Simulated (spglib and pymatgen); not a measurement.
Space group C2/m (No. 12); a = 15.7488 Å, b = 4.3474 Å, c = 10.0645 Å, α = 90.00°, β = 114.95°, γ = 90.00°

| atom | site | symmetry | x | y | z |
|---|---|---|---|---|---|
| Cs | 4i | m | 0.1877 | 0.0000 | 0.7266 |
| Li | 4i | m | 0.0476 | 0.5000 | 0.2929 |
| Li | 2a | 2/m | 0.0000 | 0.0000 | 0.0000 |
| Br | 4i | m | 0.4023 | 0.0000 | 0.0621 |
| Br | 4i | m | 0.1308 | 0.0000 | 0.2976 |
| Br | 2d | 2/m | 0.0000 | 0.5000 | 0.5000 |

**Question.** Decompose the zone-centre vibrations into irreducible representations and say which are IR or Raman active.

**Answer.** Point group 2/m, 10 atoms in the primitive cell, 30 modes. Γ = 8Ag + 4Bg + 6Au + 12Bu. Acoustic: Au + 2Bu. IR active: 5Au + 10Bu. Raman active: 8Ag + 4Bg. Silent: none. (Labels as in phonopy's character tables, standard setting.)

**Question.** Which tensor components does the point group allow?

**Answer.** 
- Point group: 2/m
- Centre of inversion: yes
- Chiral (Sohncke) group: no
- Spontaneous polarisation: forbidden
- Dielectric tensor: 4 independent; non-zero ε11, ε22, ε33, ε13
- Piezoelectric tensor: all zero
- Elastic tensor: 13 independent; non-zero C11, C12, C13, C15, C22, C23, C25, C33, C35, C44, C46, C55, C66

(Cartesian frame: b along y, a along x; Voigt indices.)

Coordinates from mp-571409 of the Materials Project (computed, not measured). By spglib and pymatgen, symprec 0.01 Å.
